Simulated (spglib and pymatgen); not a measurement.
Input:

```cif
data_Ba4NiO12Re2
_chemical_formula_sum 'Ba4 Ni1 Re2 O12'
_space_group_name_H-M_alt 'P 1'
_space_group_IT_number 1
_cell_length_a 10.11021
_cell_length_b 10.11021
_cell_length_c 10.11021
_cell_angle_alpha 33.613
_cell_angle_beta 33.613
_cell_angle_gamma 33.613
loop_
_space_group_symop_operation_xyz
  'x, y, z'
loop_
_atom_site_label
_atom_site_type_symbol
_atom_site_fract_x
_atom_site_fract_y
_atom_site_fract_z
_atom_site_occupancy
Ba1 Ba 0.71467 0.71467 0.71467 1
Ba2 Ba 0.28750 0.28750 0.28750 1
Ba3 Ba 0.87587 0.87587 0.87587 1
Ba4 Ba 0.12850 0.12850 0.12850 1
Ni1 Ni 0.59053 0.59053 0.59053 1
Re1 Re 0.00120 0.00120 0.00120 1
Re2 Re 0.49373 0.49373 0.49373 1
O1 O 0.38800 0.38800 0.83930 1
O2 O 0.38800 0.83930 0.38800 1
O3 O 0.83930 0.38800 0.38800 1
O4 O 0.61890 0.61890 0.14680 1
O5 O 0.61890 0.14680 0.61890 1
O6 O 0.14680 0.61890 0.61890 1
O7 O 0.18870 0.18870 0.73240 1
O8 O 0.18870 0.73240 0.18870 1
O9 O 0.73240 0.18870 0.18870 1
O10 O 0.80335 0.80335 0.27320 1
O11 O 0.80335 0.27320 0.80335 1
O12 O 0.27320 0.80335 0.80335 1
```

Question: Find the space group, the conventional cell and the occupied Wyckoff positions.

Answer: Trigonal, point group 3m, Pearson symbol hR19; the primitive cell holds 19 atoms. Sites, in one of the equivalent choices of origin:

Space group R3m, hexagonal axes (No. 160); a = b = 5.846 Å, c = 28.590 Å, α = β = 90.00°, γ = 120.00°

```json
[
 {"atom": "Ba", "site": "3a", "symmetry": "3m", "x": "0.0000", "y": "0.0000", "z": "0.2853"},
 {"atom": "Ba", "site": "3a", "symmetry": "3m", "x": "0.0000", "y": "0.0000", "z": "0.7125"},
 {"atom": "Ba", "site": "3a", "symmetry": "3m", "x": "0.0000", "y": "0.0000", "z": "0.1241"},
 {"atom": "Ba", "site": "3a", "symmetry": "3m", "x": "0.0000", "y": "0.0000", "z": "0.8715"},
 {"atom": "Ni", "site": "3a", "symmetry": "3m", "x": "0.0000", "y": "0.0000", "z": "0.4095"},
 {"atom": "Re", "site": "3a", "symmetry": "3m", "x": "0.0000", "y": "0.0000", "z": "0.9988"},
 {"atom": "Re", "site": "3a", "symmetry": "3m", "x": "0.0000", "y": "0.0000", "z": "0.5063"},
 {"atom": "O", "site": "9b", "symmetry": ".m", "x": "0.0325", "y": "0.5162", "z": "0.1282"},
 {"atom": "O", "site": "9b", "symmetry": ".m", "x": "0.1760", "y": "0.3519", "z": "0.2051"},
 {"atom": "O", "site": "9b", "symmetry": ".m", "x": "0.5146", "y": "0.0291", "z": "0.2967"},
 {"atom": "O", "site": "9b", "symmetry": ".m", "x": "0.1566", "y": "0.3132", "z": "0.0400"}
]
```

The structure is the DFT-relaxed one (GGA, GGA+U or r2SCAN) of Materials Project entry mp-1228183. Worked out with spglib and pymatgen to 0.01 Å.
